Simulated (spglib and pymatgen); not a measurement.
# Sm₃CuSnS₇ in P6₃

Space group P6₃ (No. 173); a = 10.016 Å, b = 10.016 Å, c = 6.162 Å, α = 90.00°, β = 90.00°, γ = 120.00°

```csv
atom,site,symmetry,x,y,z
Sm,6c,1,0.3580,0.1416,0.2645
Cu,2a,3..,0.0000,0.0000,0.1936
Sn,2b,3..,0.3333,0.6667,0.3341
S,6c,1,0.5689,0.0856,0.0102
S,6c,1,0.1519,0.2574,0.2092
S,2b,3..,0.6667,0.3333,0.4469
```

### Question
Generate every atomic position in the conventional cell.

### Answer
24 atoms, in fractional coordinates:

```
atom       x       y       z
----  ------  ------  ------
Sm    0.1416  0.7836  0.7645
Sm    0.2164  0.3580  0.7645
Sm    0.3580  0.1416  0.2645
Sm    0.6420  0.8584  0.7645
Sm    0.7836  0.6420  0.2645
Sm    0.8584  0.2164  0.2645
Cu    0.0000  0.0000  0.1936
Cu    0.0000  0.0000  0.6936
Sn    0.3333  0.6667  0.3341
Sn    0.6667  0.3333  0.8341
S     0.0856  0.5167  0.5102
S     0.4311  0.9144  0.5102
S     0.4833  0.5689  0.5102
S     0.5167  0.4311  0.0102
S     0.5689  0.0856  0.0102
S     0.9144  0.4833  0.0102
S     0.1055  0.8481  0.2092
S     0.1519  0.2574  0.2092
S     0.2574  0.1055  0.7092
S     0.7426  0.8945  0.2092
S     0.8481  0.7426  0.7092
S     0.8945  0.1519  0.7092
S     0.3333  0.6667  0.9469
S     0.6667  0.3333  0.4469
```

The structure is the DFT-relaxed one (GGA, GGA+U or r2SCAN) of Materials Project entry mp-558042. Worked out with spglib and pymatgen to 0.01 Å.
